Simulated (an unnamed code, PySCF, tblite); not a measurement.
Approach curve of the dimer H4Si2 ··· H3N (SMILES [SiH2]=[SiH2] and N). Monomers: optimised at B3LYP-D3(BJ) (def2-TZVP), held rigid. Orientation: lowest of the rigid-body minima from ten starts at GFN2-xTB. Only R, the distance of the centres of mass, is varied, so the lowest point isn't the relaxed dimer.

Computed with: RKS-B3LYP/LANL2DZ = restricted B3LYP/LANL2DZ, with its core potentials past Ne, no counterpoise correction run with PySCF; RKS-M06-2X/6-31G* = PySCF with restricted M06-2X/6-31G*, spherical d, no counterpoise correction; GFN2-xTB (tblite); CCSD(T)/aug-cc-pVDZ = unnamed code with CCSD(T) on RHF/aug-cc-pVDZ, frozen core, counterpoise-corrected.

Interaction energies in kcal/mol; the last columns give the difference from CCSD(T):

```
R / Å  RKS-B3LYP/LANL2DZ  RKS-M06-2X/6-31G*  GFN2-xTB  CCSD(T)/aug-cc-pVDZ  RKS-B3LYP/LANL2DZ − CCSD(T)/aug-cc-pVDZ  RKS-M06-2X/6-31G* − CCSD(T)/aug-cc-pVDZ  GFN2-xTB − CCSD(T)/aug-cc-pVDZ
-----  -----------------  -----------------  --------  -------------------  ---------------------------------------  ---------------------------------------  ------------------------------
3.13                6.45               2.29     -0.63                 6.12                                     0.34                                    -3.83                           -6.74
3.39                2.86              -0.59     -1.87                 2.62                                     0.24                                    -3.21                           -4.49
3.55                1.60              -1.43     -2.00                 1.39                                     0.22                                    -2.81                           -3.39
3.77                0.59              -1.88     -1.86                 0.39                                     0.20                                    -2.27                           -2.26
3.95                0.14              -1.88     -1.65                -0.04                                     0.18                                    -1.84                           -1.61
4.22               -0.18              -1.60     -1.31                -0.34                                     0.16                                    -1.27                           -0.97
4.59               -0.27              -1.13     -0.92                -0.41                                     0.14                                    -0.72                           -0.51
5.07               -0.21              -0.67     -0.57                -0.33                                     0.12                                    -0.34                           -0.24
5.78               -0.11              -0.25     -0.28                -0.19                                     0.08                                    -0.06                           -0.09
6.77               -0.07              -0.08     -0.11                -0.09                                     0.02                                     0.01                           -0.03
8.05               -0.04              -0.04     -0.04                -0.04                                     0.00                                     0.00                            0.00
```

RKS-B3LYP/LANL2DZ is furthest from CCSD(T)/aug-cc-pVDZ at 3.13 (0.34 kcal/mol, above); its mean absolute difference over the points is 0.15 kcal/mol.

RKS-M06-2X/6-31G* is furthest from CCSD(T)/aug-cc-pVDZ at 3.13 (-3.83 kcal/mol, below); its mean absolute difference over the points is 1.49 kcal/mol.

GFN2-xTB is furthest from CCSD(T)/aug-cc-pVDZ at 3.13 (-6.74 kcal/mol, below); its mean absolute difference over the points is 1.85 kcal/mol.
